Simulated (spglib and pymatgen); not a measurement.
Space group P6₃/mmc (No. 194); a = 5.3262 Å, b = 5.3262 Å, c = 4.2989 Å, α = 90.00°, β = 90.00°, γ = 120.00°

```json
[
 {"atom": "Ni", "site": "2d", "symmetry": "-6m2", "x": "0.6667", "y": "0.3333", "z": "0.2500"},
 {"atom": "Tc", "site": "6h", "symmetry": "mm2", "x": "0.1659", "y": "0.3318", "z": "0.2500"}
]
```

Question: Which reflections appear in the electron diffraction pattern down [110]?

Answer: one of each Friedel pair, out to 0.93 1/Å (kinematic intensities, thin crystal, no double diffraction; above 0.5 % of the strongest):

```csv
hkl,g (1/Å),d (Å),I (%)
1 -1 0,0.217,4.613,0.9
1 -1 1,0.318,3.145,1.3
1 -1 -1,0.318,3.145,1.3
2 -2 0,0.434,2.306,28
002,0.465,2.149,100
2 -2 1,0.492,2.032,68
2 -2 -1,0.492,2.032,68
2 -2 2,0.636,1.572,13
2 -2 -2,0.636,1.572,13
2 -2 3,0.822,1.217,23
2 -2 -3,0.822,1.217,23
4 -4 0,0.867,1.153,6.6
4 -4 1,0.898,1.114,18
4 -4 -1,0.898,1.114,18
004,0.930,1.075,22
```

Coordinates from mp-867357 of the Materials Project (computed, not measured). Worked out with spglib and pymatgen to 0.01 Å.
